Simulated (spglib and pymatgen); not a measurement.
This cell was written in a non-standard basis with a shifted origin.

```
CELL_PARAMETERS angstrom
      8.88110    11.67349    -3.44825
      0.87921   -12.75057    -7.98026
    -13.85873    15.42035    16.50936
ATOMIC_POSITIONS crystal
  Au 0.36446 0.47994 0.98565
  Au 0.20066 0.13644 0.98565
  Au 0.03066 0.81714 0.48565
  Au 0.84126 0.95674 0.98565
  Au 0.69196 0.62674 0.48565
  Au 0.34996 0.45574 0.48565
  Au 0.02096 0.31614 0.98565
  Au 0.84026 0.96544 0.48565
  Au 0.20166 0.64614 0.48565
  Au 0.67746 0.13644 0.98565
  Au 0.02096 0.79294 0.98565
  Au 0.01126 0.30744 0.48565
  In 0.17066 0.25984 0.48565
  In 0.79976 0.13644 0.48565
  In 0.04726 0.01304 0.48565
  In 0.40356 0.32014 0.98565
  In 0.24216 0.85764 0.48565
  In 0.02096 0.13644 0.98565
  In 0.87126 0.61014 0.48565
  In 0.83726 0.33534 0.98565
  In 0.64436 0.78614 0.48565
  In 0.39756 0.66274 0.48565
  In 0.52096 0.41524 0.48565
  In 0.21986 0.95274 0.98565
  In 0.20466 0.51904 0.98565
  In 0.82206 0.75384 0.98565
  In 0.63836 0.93754 0.98565
  In 0.99466 0.48674 0.48565
  Sr 0.02096 0.58794 0.98565
  Sr 0.34056 0.13644 0.48565
  Sr 0.56946 0.68494 0.98565
  Sr 0.70136 0.31684 0.48565
  Sr 0.68763 0.46977 0.98565
  Sr 0.47246 0.13644 0.98565
  Sr 0.35429 0.80310 0.98565
  Sr 0.52096 0.95604 0.48565
```

Task: Find the space group, the conventional cell and the occupied Wyckoff positions.

Result: Hexagonal, point group -6m2, Pearson symbol hP36; the primitive cell holds 36 atoms. Sites, in one of the equivalent choices of origin:

Space group P-62m (No. 189); a = b = 15.068 Å, c = 4.616 Å, α = β = 90.00°, γ = 120.00°

| atom | site | symmetry | x | y | z |
|---|---|---|---|---|---|
| Sr | 3g | m2m | 0.5485 | 0.5485 | 0.5000 |
| Sr | 2d | -6.. | 0.3333 | 0.6667 | 0.5000 |
| Sr | 3f | m2m | 0.1804 | 0.1804 | 0.0000 |
| In | 6k | m.. | 0.1837 | 0.3826 | 0.5000 |
| In | 3f | m2m | 0.0000 | 0.2788 | 0.0000 |
| In | 6j | m.. | 0.1234 | 0.6497 | 0.0000 |
| In | 1b | -62m | 0.0000 | 0.0000 | 0.5000 |
| Au | 6j | m.. | 0.1710 | 0.4903 | 0.0000 |
| Au | 3g | m2m | 0.8203 | 0.8203 | 0.5000 |
| Au | 3g | m2m | 0.3435 | 0.3435 | 0.5000 |

The structure is the DFT-relaxed one (GGA, GGA+U or r2SCAN) of Materials Project entry mp-1209343. Worked out with spglib and pymatgen to 0.01 Å.
